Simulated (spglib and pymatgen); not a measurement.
A powder of Tb3Ga2 is tetragonal.

Simulated powder pattern, Cu Kα, λ = 1.54184 Å (kinematic, ideal powder, no thermal factors, no anomalous dispersion; the 18 strongest lines at most, above 1 %, up to 2θ = 90°):

| 2θ (°) | I/Imax (%) |
|---|---|
| 23.94 | 16 |
| 27.01 | 11 |
| 28.26 | 12 |
| 32.24 | 83 |
| 32.44 | 22 |
| 32.60 | 31 |
| 33.09 | 36 |
| 34.27 | 100 |
| 34.42 | 27 |
| 34.74 | 20 |
| 36.26 | 15 |
| 36.60 | 31 |
| 41.26 | 11 |
| 49.02 | 11 |
| 54.01 | 17 |
| 55.68 | 16 |
| 55.78 | 18 |
| 61.55 | 20 |

### Question
What lattice and cell parameters give these lines?

### Answer
Centring I, a = 11.654 Å, b = 11.654 Å, c = 14.865 Å, α = 90.00°, β = 90.00°, γ = 90.00°. Lines: 23.94° (004), 27.01° (312), 28.26° (321), 32.24° (411), 32.44° (224), 32.60° (330), 33.09° (323), 34.27° (314), 34.42° (420), 34.74° (215), 36.26° (006), 36.60° (413), 41.26° (325), 49.02° (008), 54.01° (417), 55.68° (624), 55.78° (710)+(550), 61.55° (714)+(554). The structure behind the pattern has space group I4/mcm (No. 140); the lines alone need not fix it.

Structure: Materials Project mp-1197692, relaxed with DFT. By spglib and pymatgen, symprec 0.01 Å.
